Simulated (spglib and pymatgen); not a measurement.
Space group I4/mmm (No. 139); a = b = 4.284 Å, c = 10.077 Å, α = β = γ = 90.00°

```tsv
atom	site	symmetry	x	y	z
Pr	2a	4/mmm	0.0000	0.0000	0.0000
Ge	4e	4mm	0.0000	0.0000	0.3649
Ru	4d	-4m2	0.0000	0.5000	0.2500
```

**Question.** Decompose the zone-centre vibrations into irreducible representations and say which are IR or Raman active.

**Answer.** Point group 4/mmm, 5 atoms in the primitive cell, 15 modes. Γ = A1g + B1g + 2Eg + 3A2u + 3Eu. Acoustic: A2u + Eu. IR active: 2A2u + 2Eu. Raman active: A1g + B1g + 2Eg. Silent: none. (Labels as in phonopy's character tables, standard setting.)

The structure is the DFT-relaxed one (GGA, GGA+U or r2SCAN) of Materials Project entry mp-569607. By spglib and pymatgen, symprec 0.01 Å.
